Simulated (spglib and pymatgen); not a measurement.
Space group P6₃cm (No. 185); a = b = 6.107 Å, c = 11.408 Å, α = β = 90.00°, γ = 120.00°

| atom | site | symmetry | x | y | z |
|---|---|---|---|---|---|
| Ho | 4b | 3.. | 0.3333 | 0.6667 | 0.2300 |
| Ho | 2a | 3.m | 0.0000 | 0.0000 | 0.2751 |
| Mn | 6c | ..m | 0.3336 | 0.3336 | 0.4993 |
| O | 4b | 3.. | 0.3333 | 0.6667 | 0.0186 |
| O | 2a | 3.m | 0.0000 | 0.0000 | 0.4762 |
| O | 6c | ..m | 0.3600 | 0.3600 | 0.3358 |
| O | 6c | ..m | 0.3061 | 0.3061 | 0.6631 |

Question: How many optical modes are there at Γ, of which symmetry, and which show in IR and Raman spectra?

Answer: Point group 6mm, 30 atoms in the primitive cell, 90 modes. Γ = 10A1 + 5A2 + 5B1 + 10B2 + 15E1 + 15E2. Acoustic: A1 + E1. IR active: 9A1 + 14E1. Raman active: 9A1 + 14E1 + 15E2. Silent: 5A2 + 5B1 + 10B2. (Labels as in phonopy's character tables, standard setting.)

Structure: Materials Project mp-19056, relaxed with DFT. By spglib and pymatgen, symprec 0.01 Å.
